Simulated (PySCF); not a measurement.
C4H14AlN, triplet, at a GFN2-xTB geometry (such geometries of metal compounds can be far from the true shape) (a higher spin typed on purpose: for a closed-shell molecule this is an excited state); CAMB3LYP/3-21G in PySCF.

PySCF was given this input:
```python
from pyscf import gto, scf, dft

mol = gto.Mole()
mol.atom = '''
    Al    1.26522483   -0.09768023    1.35069104
    H     0.96269110   -1.68363731    1.24854830
    H     2.76599797   -0.44413377    0.62153364
    H     2.33581031    1.11430550    0.53148215
    C    -1.98319908   -0.40032117    0.86784726
    C    -1.16589855   -0.69906139   -0.37784145
    N     0.03266084    0.13266517   -0.48253855
    C     0.85102880   -0.35309999   -1.58008628
    C    -0.31110275    1.52771331   -0.69875170
    H    -1.30145698   -0.36783149    1.72463916
    H    -2.50903594    0.54848592    0.79559903
    H    -2.71631998   -1.18700835    1.02406371
    H    -0.82274197   -1.73413215   -0.32102100
    H    -1.78476675   -0.58776105   -1.28214376
    H     1.19461224   -1.35863238   -1.34003334
    H     1.72395345    0.28686064   -1.68980496
    H     0.29735809   -0.37478621   -2.52589938
    H    -0.92675759    1.66126393   -1.59591760
    H    -0.84740729    1.91202951    0.16711028
    H     0.60654401    2.10477956   -0.80637713
'''
mol.basis = '3-21g'
mol.spin = 2
mol.verbose = 4
mol.build()

mf = dft.UKS(mol)
mf.xc = 'camb3lyp'
mf.diis = False
mf.damp = 0.3
mf.diis_start_cycle = 200
mf.max_cycle = 150
mf.kernel()
```

What the program printed (banner, timings and long lists left out):

```
PySCF version 2.14.0

[INPUT] verbose = 4
[INPUT] num. atoms = 20
[INPUT] num. electrons = 58
[INPUT] charge = 0
[INPUT] spin (= nelec alpha-beta = 2S) = 2
[INPUT] symmetry False subgroup None
[INPUT] Mole.unit = angstrom
[INPUT] Symbol           X                Y                Z      unit          X                Y                Z       unit  Magmom
[INPUT]  1 Al     1.265224830000  -0.097680230000   1.350691040000 AA    2.390928414699  -0.184588882485   2.552436144504 Bohr   0.0
[INPUT]  2 H      0.962691100000  -1.683637310000   1.248548300000 AA    1.819222521556  -3.181613408999   2.359414340291 Bohr   0.0
[INPUT]  3 H      2.765997970000  -0.444133770000   0.621533640000 AA    5.226978624403  -0.839291187971   1.174528356804 Bohr   0.0
[INPUT]  4 H      2.335810310000   1.114305500000   0.531482150000 AA    4.414041764835   2.105732214097   1.004355703595 Bohr   0.0
[INPUT]  5 C     -1.983199080000  -0.400321170000   0.867847260000 AA   -3.747703111689  -0.756497373165   1.639993639354 Bohr   0.0
[INPUT]  6 C     -1.165898550000  -0.699061390000  -0.377841450000 AA   -2.203228948528  -1.321034571358  -0.714016859009 Bohr   0.0
[INPUT]  7 N      0.032660840000   0.132665170000  -0.482538550000 AA    0.061720042598   0.250700837569  -0.911865704045 Bohr   0.0
[INPUT]  8 C      0.851028800000  -0.353099990000  -1.580086280000 AA    1.608211356117  -0.667262275687  -2.985930322383 Bohr   0.0
[INPUT]  9 C     -0.311102750000   1.527713310000  -0.698751700000 AA   -0.587898994099   2.886959752753  -1.320449342074 Bohr   0.0
[INPUT] 10 H     -1.301456980000  -0.367831490000   1.724639160000 AA   -2.459397255104  -0.695100776091   3.259095676100 Bohr   0.0
[INPUT] 11 H     -2.509035940000   0.548485920000   0.795599030000 AA   -4.741390763291   1.036488171980   1.503464271670 Bohr   0.0
[INPUT] 12 H     -2.716319980000  -1.187008350000   1.024063710000 AA   -5.133100828884  -2.243120689072   1.935199946006 Bohr   0.0
[INPUT] 13 H     -0.822741970000  -1.734132150000  -0.321021000000 AA   -1.554756994485  -3.277034827303  -0.606641770234 Bohr   0.0
[INPUT] 14 H     -1.784766750000  -0.587761050000  -1.282143760000 AA   -3.372720353730  -1.110707411187  -2.422900558720 Bohr   0.0
[INPUT] 15 H      1.194612240000  -1.358632380000  -1.340033340000 AA    2.257489958653  -2.567443102166  -2.532296010386 Bohr   0.0
[INPUT] 16 H      1.723953450000   0.286860640000  -1.689804960000 AA    3.257799871999   0.542088045517  -3.193268578332 Bohr   0.0
[INPUT] 17 H      0.297358090000  -0.374786210000  -2.525899380000 AA    0.561925351024  -0.708243292164  -4.773258046409 Bohr   0.0
[INPUT] 18 H     -0.926757590000   1.661263930000  -1.595917600000 AA   -1.751318028962   3.139333848319  -3.015847181373 Bohr   0.0
[INPUT] 19 H     -0.847407290000   1.912029510000   0.167110280000 AA   -1.601367694060   3.613212115986   0.315792661799 Bohr   0.0
[INPUT] 20 H      0.606544010000   2.104779560000  -0.806377130000 AA    1.146202061395   3.977456920983  -1.523831928813 Bohr   0.0

nuclear repulsion = 328.372130805198
number of shells = 60
number of NR pGTOs = 144
number of NR cGTOs = 86
basis = 3-21g
ecp = {}

******** <class 'pyscf.dft.uks.UKS'> ********
method = UKS
initial guess = minao
damping factor = 0.3
level_shift factor = 0
DIIS disabled
SCF conv_tol = 1e-09
SCF conv_tol_grad = None
SCF max_cycles = 150
direct_scf = True
direct_scf_tol = 1e-13
number electrons alpha = 30  beta = 28
XC library pyscf.dft.libxc version 7.1.2
    S. Lehtola, C. Steigemann, M. J. T. Oliveira, and M. A. L. Marques,  SoftwareX 7, 1–5 (2018)
XC functionals = camb3lyp
    T. Yanai, D. P. Tew, and N. C. Handy,  Chem. Phys. Lett. 393, 51 (2004)
radial grids:
    Treutler-Ahlrichs [JCP 102, 346 (1995); DOI:10.1063/1.469408] (M4) radial grids

becke partition: Becke, JCP 88, 2547 (1988); DOI:10.1063/1.454033
pruning grids: <function nwchem_prune>
grids dens level: 3
symmetrized grids: False
atomic radii adjust function: <function treutler_atomic_radii_adjust>
small_rho_cutoff = 0
Set gradient conv threshold to 3.16228e-05
tot grids = 226872
init E= -455.476818130164

cycle= 1 E= -455.20409794298  delta_E= 0.273  |g|= 0.172  |ddm|= 2.72
cycle= 2 E= -455.225618028868  delta_E= -0.0215  |g|= 0.0734  |ddm|= 0.29
cycle= 3 E= -455.229230509153  delta_E= -0.00361  |g|= 0.0339  |ddm|= 0.106
cycle= 4 E= -455.230094021241  delta_E= -0.000864  |g|= 0.0185  |ddm|= 0.0575
cycle= 5 E= -455.230332384486  delta_E= -0.000238  |g|= 0.00945  |ddm|= 0.03
cycle= 6 E= -455.230405147854  delta_E= -7.28e-05  |g|= 0.00546  |ddm|= 0.017
cycle= 7 E= -455.23042928742  delta_E= -2.41e-05  |g|= 0.00292  |ddm|= 0.00985
cycle= 8 E= -455.23043787765  delta_E= -8.59e-06  |g|= 0.00175  |ddm|= 0.00583
cycle= 9 E= -455.230441126539  delta_E= -3.25e-06  |g|= 0.000979  |ddm|= 0.00361
cycle= 10 E= -455.230442418637  delta_E= -1.29e-06  |g|= 0.000609  |ddm|= 0.00224
cycle= 11 E= -455.230442953713  delta_E= -5.35e-07  |g|= 0.000359  |ddm|= 0.00145
cycle= 12 E= -455.230443182349  delta_E= -2.29e-07  |g|= 0.000232  |ddm|= 0.000937
cycle= 13 E= -455.230443282417  delta_E= -1e-07  |g|= 0.000144  |ddm|= 0.000622
cycle= 14 E= -455.230443327029  delta_E= -4.46e-08  |g|= 9.61e-05  |ddm|= 0.000414
cycle= 15 E= -455.230443347213  delta_E= -2.02e-08  |g|= 6.23e-05  |ddm|= 0.000279
cycle= 16 E= -455.230443356459  delta_E= -9.25e-09  |g|= 4.23e-05  |ddm|= 0.000189
cycle= 17 E= -455.230443360733  delta_E= -4.27e-09  |g|= 2.82e-05  |ddm|= 0.000129
cycle= 18 E= -455.230443362734  delta_E= -2e-09  |g|= 1.94e-05  |ddm|= 8.8e-05
cycle= 19 E= -455.230443363673  delta_E= -9.4e-10  |g|= 1.32e-05  |ddm|= 6.05e-05
Extra cycle  E= -455.230443364266  delta_E= -5.93e-10  |g|= 7.7e-06  |ddm|= 5.96e-05
converged SCF energy = -455.230443364266  <S^2> = 2.0091885  2S+1 = 3.0061194
```
